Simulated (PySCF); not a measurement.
Gas-phase reaction: GeO₂ + 2 H₂O₂ ⇌ Ge(OH)₄ + 2 O

Method: PySCF energies plus ideal-gas RRHO corrections (1 bar). S°(298 K) at PBE0/def2-TZVP differs from the NASA 1993 table for H₂O₂ (-8 J/mol/K); whether the harmonic model or the table's entry is off was not settled. † marks an energy on the PBE0/def2-TZVP geometry and frequencies; other levels use their own. MP2 and CCSD(T) freeze the core. Open shells (unrestricted): O (multiplicity 3, electronic degeneracy 9); the rest are closed-shell singlets. Spin-orbit splitting is ignored; it lowers the true energy and changes the entropy of O. Ge: all electrons, no relativistic terms. No R ln 2 is added for the mirror-image form of H₂O₂. GeO₂, Ge(OH)₄: computed as isolated molecules; such fragments, hydroxides, amides, oligomers or adducts are transient or little studied in the gas. MP2 isn't extrapolated to the basis-set limit; its ΔH°(298 K) is -197.5 kJ in def2-SVP and -150.5 kJ in def2-TZVPP. CCSD(T) isn't extrapolated to the basis-set limit; its ΔH°(298 K) is -232.5 kJ in def2-SVP and -205.3 kJ in def2-TZVPP. The harmonic model lacks anharmonicity and excited electronic states, which grow with temperature; levels with a mode under 35 cm⁻¹ are left out. Internal rotation in H₂O₂, Ge(OH)₄ is treated as a harmonic vibration of one conformer, which makes the entropy rough. Warning, large T1 diagnostic: GeO₂ (CCSD(T)/def2-TZVPP†).

ΔH° and ΔS° at 298 K: CCSD(T)/def2-TZVPP† -205 kJ, -22 J/K; HF/def2-TZVP† -730 kJ, -22 J/K; MP2/def2-SVP† -198 kJ, -22 J/K; PBE/def2-SVP -13 kJ, -25 J/K.

### Question
With the heat capacities included, give log10 K (1 bar) at 600, 800, 1000, 2000, 2500 K from CCSD(T)/def2-TZVPP†, HF/def2-TZVP†, MP2/def2-SVP†, PBE/def2-SVP.

### Answer
```tsv
T (K)	CCSD(T)/def2-TZVPP†	HF/def2-TZVP†	MP2/def2-SVP†	PBE/def2-SVP
600	17.1	62.7	16.4	0.1
800	12.9	47.1	12.4	0.1
1000	10.5	37.9	10.0	0.2
2000	5.9	19.6	5.7	0.7
2500	5.1	16.1	5.0	0.9
```
